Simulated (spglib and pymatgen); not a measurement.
## BaLa2Ti3O10 in Ama2

Space group Ama2 (No. 40); a = 7.7410 Å, b = 28.8409 Å, c = 3.9315 Å, α = 90.00°, β = 90.00°, γ = 90.00°

```json
[
 {"atom": "Ba", "site": "4b", "symmetry": "m..", "x": "0.2500", "y": "0.2339", "z": "0.5189"},
 {"atom": "La", "site": "4b", "symmetry": "m..", "x": "0.2500", "y": "0.4236", "z": "0.0281"},
 {"atom": "La", "site": "4b", "symmetry": "m..", "x": "0.2500", "y": "0.0743", "z": "0.5290"},
 {"atom": "Ti", "site": "4a", "symmetry": "..2", "x": "0.0000", "y": "0.0000", "z": "0.0215"},
 {"atom": "Ti", "site": "8c", "symmetry": "1", "x": "0.0002", "y": "0.1459", "z": "0.0198"},
 {"atom": "O", "site": "4a", "symmetry": "..2", "x": "0.0000", "y": "0.0000", "z": "0.5025"},
 {"atom": "O", "site": "4b", "symmetry": "m..", "x": "0.2500", "y": "0.0044", "z": "0.9886"},
 {"atom": "O", "site": "4b", "symmetry": "m..", "x": "0.2500", "y": "0.1290", "z": "0.0160"},
 {"atom": "O", "site": "4b", "symmetry": "m..", "x": "0.7500", "y": "0.1358", "z": "0.0157"},
 {"atom": "O", "site": "8c", "symmetry": "1", "x": "0.5137", "y": "0.0672", "z": "0.0026"},
 {"atom": "O", "site": "8c", "symmetry": "1", "x": "0.0248", "y": "0.2074", "z": "0.0179"},
 {"atom": "O", "site": "8c", "symmetry": "1", "x": "0.0040", "y": "0.1322", "z": "0.5148"}
]
```

Question: How many optical modes are there at Γ, of which symmetry, and which show in IR and Raman spectra?

Answer: Point group mm2, 32 atoms in the primitive cell, 96 modes. Γ = 26A1 + 20A2 + 22B1 + 28B2. Acoustic: A1 + B1 + B2. IR active: 25A1 + 21B1 + 27B2. Raman active: 25A1 + 20A2 + 21B1 + 27B2. Silent: none. (Labels as in phonopy's character tables, standard setting.)

The structure is the DFT-relaxed one (GGA, GGA+U or r2SCAN) of Materials Project entry mp-1200651. By spglib and pymatgen, symprec 0.01 Å.
